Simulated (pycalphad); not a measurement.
All values are pycalphad results on the COST 507 light-alloy database (1999) (1 atm), not direct measurements. These are 1990s assessments: newer ones move some temperatures and phases.

# Al-8.4Ce (at.%): equilibrium cooling sequence

```csv
T (K),phases above,phases below
1268 ± 8,LIQUID,AL11_CEND3L + LIQUID
897.0,AL11_CEND3L + LIQUID,AL11_CEND3L + FCC_A1
```

Changes were sought between steps of 50 K, so a narrower field can be missed.

Database names, with the compositions (at.%) that they take in these runs: AL11_CEND3L: Al 79 Ce 21. FCC_A1 is fcc.
